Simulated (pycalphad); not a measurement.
CALPHAD calculation (pycalphad, COST 507 light-alloy database (1999)), 1 atm. No gas phase is included, though pure Zn would boil below 1450 K. The database dates from 1999; later assessments differ in places, in temperatures and in the compounds included. Diffusion is slow at the low end, where real alloys seldom reach equilibrium.

Molar enthalpy of Cu-7.3Zn (wt.%) in equilibrium (SER reference):

```
T (K)  H (kJ/mol)  phases
-----  ----------  ------
1450        43.14  liquid
1400        41.57  liquid
1375        40.79  liquid
1350        40.00  liquid
1300        25.72     fcc
1275        24.98     fcc
1250        24.24     fcc
1200        22.76     fcc
1150        21.29     fcc
1100        19.83     fcc
1050        18.38     fcc
1000        16.94     fcc
950         15.51     fcc
900         14.08     fcc
850         12.67     fcc
800         11.27     fcc
750          9.88     fcc
700          8.50     fcc
650          7.14     fcc
600          5.79     fcc
550          4.45     fcc
500          3.13     fcc
450          1.83     fcc
400          0.54     fcc
350         -0.72     fcc
```

Cooling from 1350 K to 1300 K, across the freezing range, releases 14.3 kJ/mol, or 224 J/g. The slope is 31 J/(mol K) in the liquid and 30 J/(mol K) just below the solidus, where it includes any heat of precipitation. Liquidus 1331 K, solidus 1322 K. Changes were sought between steps of 25 K, so a narrower field can be missed.
